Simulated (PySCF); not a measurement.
Gas-phase reaction: GeH2 + H2S = GeS + 2 H2

Method: PySCF energies (xtb for GFN2) plus ideal-gas RRHO corrections (1 bar). † marks an energy on the PBE0/def2-TZVP geometry and frequencies; other levels use their own. CCSD(T) freezes the core. All species are closed-shell singlets. Ge: all electrons, no relativistic terms. GeH2: computed as isolated molecules; such fragments, hydroxides, amides, oligomers or adducts are transient or little studied in the gas. CCSD(T) isn't extrapolated to the basis-set limit. Warning, large T1 diagnostic: GeS (CCSD(T)/def2-SVP†).

CCSD(T)/def2-SVP† gives ΔH°(298 K) = -109 kJ.

### Question
What do PBE0/def2-TZVP, PBE0/def2-QZVP†, GFN2-xTB give?

### Answer
PBE0/def2-TZVP: -101 kJ; PBE0/def2-QZVP†: -99 kJ; GFN2-xTB: -50 kJ. For scale, ΔH°(298 K) is -109 kJ at this level, -101 kJ at ωB97M-V/def2-TZVP†, and runs from -134 to -50 kJ over the 20 levels computed.
